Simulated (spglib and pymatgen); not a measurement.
The cell below is in an arbitrary setting: basis, origin, orientation and order of atoms are not standard.

```
Ni3(PbSe)2
1.0
    0.00000    -3.29823     4.84348
    0.00000    -3.29823    -9.68697
    2.85635    -1.64911     9.68697
Ni Pb Se
3 2 2
Direct
  0.85429   0.41789   0.47141
  0.85429   0.41789   0.97141
  0.85429   0.91789   0.97141
  0.85429   0.91789   0.47141
  0.35429   0.41789   0.47141
  0.07693   0.69525   0.47141
  0.63166   0.14052   0.47141
```

### Question
Find the space group, the conventional cell and the occupied Wyckoff positions.

### Answer
Trigonal, point group -3m, Pearson symbol hR7; the primitive cell holds 7 atoms. Sites, in one of the equivalent choices of origin:

Space group R-3m, hexagonal axes (No. 166); a = b = 5.713 Å, c = 14.530 Å, α = β = 90.00°, γ = 120.00°

```
atom  site  symmetry       x       y       z
----  ----  --------  ------  ------  ------
Ni      9d      .2/m  0.5000  0.5000  0.5000
Pb      3a       -3m  0.0000  0.0000  0.0000
Pb      3b       -3m  0.0000  0.0000  0.5000
Se      6c        3m  0.0000  0.0000  0.2774
```

Coordinates from mp-19747 of the Materials Project (computed, not measured). Analysis: spglib and pymatgen, 0.01 Å.
